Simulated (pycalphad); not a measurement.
Effect of Al content in Mn-Al

Computed with pycalphad from the COST 507 light-alloy database (1999), at 1 atm. These are 1990s assessments: newer ones move some temperatures and phases. Phase fractions are per mole of atoms. Kinetics are ignored, which matters at the lower temperatures.

```csv
alloy,liquidus (K),first solid,solidus (K),phases at 770 K
Mn-0.1969Al (wt.%),1522,bcc,1521,α-Mn 1.00
Mn-0.2956Al (wt.%),1524,bcc,1522,α-Mn 1.00
Mn-0.3945Al (wt.%),1526,bcc,1523,α-Mn 1.00
Mn-0.593Al (wt.%),1529,bcc,1526,α-Mn 1.00
Mn-1.193Al (wt.%),1537,bcc,1532,α-Mn 1.00
Mn-1.598Al (wt.%),?,bcc,?,α-Mn 1.00
```

Fill in the missing entries.


- Mn-1.598Al (wt.%), liquidus (K): 1542
- Mn-1.598Al (wt.%), solidus (K): 1537
